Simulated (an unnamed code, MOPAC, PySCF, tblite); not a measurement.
Breaking a bond: FBe (cation, charge +1), lowest triplet found (which spin is the ground state isn't settled by this scan).

Levels of theory: GFN2-xTB, 300 K electronic temperature (tblite); UHF/3-21G = unrestricted Hartree-Fock/3-21G run with PySCF; PM6, unrestricted, heats of formation (MOPAC); FCI = unnamed code with full CI/cc-pVDZ, frozen core.

Energies relative to the lowest point of each curve between 1.55 and 2.23 Å, where full CI is lowest, in kcal/mol; the last columns give the difference from FCI:

```csv
R / Å,GFN2-xTB,UHF/3-21G,PM6,FCI,GFN2-xTB − FCI,UHF/3-21G − FCI,PM6 − FCI
1.11,73.8,151.5,117.9,145.7,-72.0,5.8,-27.8
1.20,33.3,89.1,59.6,89.7,-56.4,-0.6,-30.2
1.26,18.4,61.4,34.9,64.3,-45.9,-2.9,-29.4
1.33,8.3,38.8,16.4,42.9,-34.6,-4.1,-26.4
1.38,4.3,27.3,8.3,31.6,-27.3,-4.3,-23.3
1.45,1.2,16.0,2.0,20.1,-18.9,-4.1,-18.1
1.49,0.4,11.5,0.4,15.2,-14.9,-3.8,-14.8
1.55,0.0,6.6,0.0,9.7,-9.7,-3.2,-9.7
1.61,0.4,3.4,1.2,5.9,-5.4,-2.5,-4.7
1.66,1.2,1.7,3.0,3.6,-2.4,-1.9,-0.7
1.73,2.6,0.4,6.1,1.6,1.0,-1.2,4.5
1.83,5.2,0.0,11.0,0.2,4.9,-0.2,10.8
1.91,7.4,0.4,14.7,0.0,7.4,0.4,14.7
2.07,12.0,2.1,20.3,0.7,11.3,1.4,19.6
2.23,16.6,3.9,23.1,2.0,14.6,1.9,21.1
2.46,22.8,6.1,23.6,4.1,18.7,2.1,19.5
2.70,—,7.6,22.3,5.8,—,1.8,16.5
3.02,—,9.1,21.1,7.6,—,1.5,13.5
3.38,—,10.5,20.7,8.9,—,1.6,11.8
3.82,—,12.1,20.7,10.0,—,2.1,10.7
4.47,—,13.4,20.7,11.0,—,2.4,9.7
5.22,—,13.8,20.7,11.4,—,2.3,9.3
```

GFN2-xTB is furthest from FCI at 1.11 (-72.0 kcal/mol, below); its mean absolute difference over the points is 21.6 kcal/mol.

UHF/3-21G is furthest from FCI at 1.11 (5.8 kcal/mol, above); its mean absolute difference over the points is 2.4 kcal/mol.

PM6 is furthest from FCI at 1.20 (-30.2 kcal/mol, below); its mean absolute difference over the points is 15.8 kcal/mol.

A dash means that the run gave no value there, or that the column was ended at a point which the program doubted or which failed a test of continuity chosen for this set; such a test can also cut sound points.
